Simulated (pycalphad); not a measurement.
# Mg-Al-Mn at 1025 K

Computed with pycalphad from the COST 507 light-alloy database (1999), at 1 atm. These are 1990s assessments: newer ones move some temperatures and phases. Amounts are mole fractions of atoms.

**Question.** Which three-phase equilibria does the isothermal section hold for x(Al) up to 0.3 and x(Mn) up to 0.3?

**Answer.** 
| three-phase field | corner 1 (Al, Mn in wt.%) | corner 2 (Al, Mn in wt.%) | corner 3 (Al, Mn in wt.%) |
|---|---|---|---|
| AL8MN5_D810 + CUB_A13 + LIQUID | 32.2, 67.8 | 25.9, 74.1 | 8.7, 0.97 |
Found on a grid of 20 by 20 compositions; narrower fields can be missed.

Database names, with the compositions (at.%) that they take in these runs: AL8MN5_D810: Al 49-54 Mn 46-51. CUB_A13 is β-Mn.
